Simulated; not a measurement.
Calculation: frozen-core CCSD(T)/cc-pVTZ // CAM-B3LYP-D3(BJ)/def2-TZVP.

Input for the program:
```yaml
crystal:
  periodic: [false, false, false]
  atoms:
    - { symbol: C, position_ang: [0.859316, 0.934976, 0.991878] }
    - { symbol: C, position_ang: [0.07271, 0.507494, 0.017815] }
    - { symbol: O, position_ang: [-0.112128, 1.124578, -1.173698] }
    - { symbol: C, position_ang: [-0.762736, -0.737322, 0.098993] }
    - { symbol: C, position_ang: [-0.361531, -1.746053, -0.878196] }
    - { symbol: N, position_ang: [-0.045984, -2.549445, -1.627978] }
    - { symbol: H, position_ang: [0.955213, 0.373285, 1.907259] }
    - { symbol: H, position_ang: [1.431279, 1.848687, 0.899137] }
    - { symbol: H, position_ang: [0.464711, 1.892582, -1.245513] }
    - { symbol: H, position_ang: [-1.808226, -0.480984, -0.085619] }
    - { symbol: H, position_ang: [-0.692622, -1.167796, 1.095924] }
basis:
  gaussian: { orbitals: cc-pVTZ }
correlation:
  method: ccsd_t
```

Output:

```
Functional definition: HF
1460 factors; integrals over basis functions are off by at most 9.4e-4 eV
mean field evaluation 1: about -7716.5775 eV, gradient 4.4e1 eV
mean field evaluation 2: about -7716.9781 eV, gradient 4.4e1 eV
mean field evaluation 4: about -7721.5951 eV, gradient 6.9e0 eV
mean field evaluation 8: about -7721.7391 eV, gradient 5.5e-1 eV
mean field evaluation 16: about -7721.7403 eV, gradient 1.8e-6 eV
mean field -7721.74030405 eV, -283.7687221903 hartree, gradient 1.8e-6 eV, S^2 0.000000; 0 other end points of the search recorded, 0 dependent functions left out
6 core orbitals not correlated
reference -7721.74030405 eV, -283.7687221903 hartree; 16, 16 occupied and 228, 228 virtual orbitals, 1460 factors
second order -28.89587856 eV of doubles, -0.00000000 eV of singles
cycle   1  -28.59499279 eV  change    3.0e-1 eV  update   1.2e-1
cycle   2  -29.36506657 eV  change   -7.7e-1 eV  update   3.8e-2
cycle   3  -29.53695857 eV  change   -1.7e-1 eV  update   1.8e-2
cycle   4  -29.52664318 eV  change    1.0e-2 eV  update   4.6e-3
cycle   5  -29.52860066 eV  change   -2.0e-3 eV  update   1.9e-3
cycle   6  -29.52993376 eV  change   -1.3e-3 eV  update   4.6e-4
cycle   7  -29.52978705 eV  change    1.5e-4 eV  update   1.6e-4
cycle   8  -29.52977176 eV  change    1.5e-5 eV  update   4.7e-5
cycle   9  -29.52979183 eV  change   -2.0e-5 eV  update   1.9e-5
perturbative correction -1.37912627 eV, -0.0506819557 hartree
Total energy: -7752.64922215 eV, -284.9046039798 hartree
```

Cost: around 7 core-minutes (rough).
